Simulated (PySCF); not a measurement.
Si(F)2(Br)(Me) (CH3BrF2Si), SMILES [Si](C)(F)(Br)F.

Coordinates come from a r2SCAN-D4/def2-SVP optimisation.

Two levels are set side by side: TDA-PBE/def2-SVPD (PySCF) and TDA-M06-2X/def2-SVPD (PySCF). Vertical, same geometry. The lowest singlet is HOMO→LUMO 97 % with PBE and HOMO→LUMO 67 %, HOMO→LUMO+1 17 % with the other functional; states are paired by order. Differences are taken from unrounded values.

```tsv
quantity	TDA-M06-2X
lowest singlet excitation (eV)	7.69
lowest triplet excitation (TDA) (eV)	7.25
first bright state (f over 0.05) (eV)	7.69
its oscillator strength	0.06
```

Task: What does TDA-PBE give, and how far is it from TDA-M06-2X? (The exact figures need the calculation; the answer reports its results.)

Result: 
```csv
quantity,TDA-PBE,TDA-PBE minus TDA-M06-2X
lowest singlet excitation (eV),6.98,-0.71
lowest triplet excitation (TDA) (eV),6.60,-0.65
first bright state (f over 0.05) (eV),6.98,-0.71
its oscillator strength,0.06,0.00
```

Functionals without exact exchange tend to place singlet excitations lower, as here. Differences between two approximate levels are no errors against the true value.

Rough cost on one machine, each run with all the roots and properties that it gave: TDA-M06-2X against TDA-PBE about 9 times.
